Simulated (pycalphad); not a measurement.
CALPHAD calculation (pycalphad, COST 507 light-alloy database (1999)), 1 atm. The data set is of 1999 and partly superseded. Kinetics are ignored, which matters at the lower temperatures.

Molar enthalpy of Al-0.8098Fe-3.485Mn (wt.%) in equilibrium (SER reference):

```
T (K)  H (kJ/mol)          phases
-----  ----------  --------------
1850        56.69          liquid
1770        54.12          liquid
1690        51.56          liquid
1610        48.99          liquid
1530        46.42          liquid
1450        43.86          liquid
1370        41.30          liquid
1290        38.74          liquid
1210        36.18          liquid
1130        33.63          liquid
1050        31.08          liquid
1010        29.80          liquid
970         27.84  liquid + AL6MN
930         15.59     fcc + AL6MN
890         14.15     fcc + AL6MN
810         11.47     fcc + AL6MN
730          8.98     fcc + AL6MN
650          6.62     fcc + AL6MN
570          4.35     fcc + AL6MN
```

Cooling from 1010 K to 930 K, across the freezing range, releases 14.2 kJ/mol, or 515 J/g. The slope is 32 J/(mol K) in the liquid and 36 J/(mol K) just below the solidus, where it includes any heat of precipitation. Liquidus 986 K, solidus 931 K. Changes were sought between steps of 40 K, so a narrower field can be missed.

Database names, with the compositions (at.%) that they take in these runs: AL6MN: Al 86 Mn 11 Fe 3.
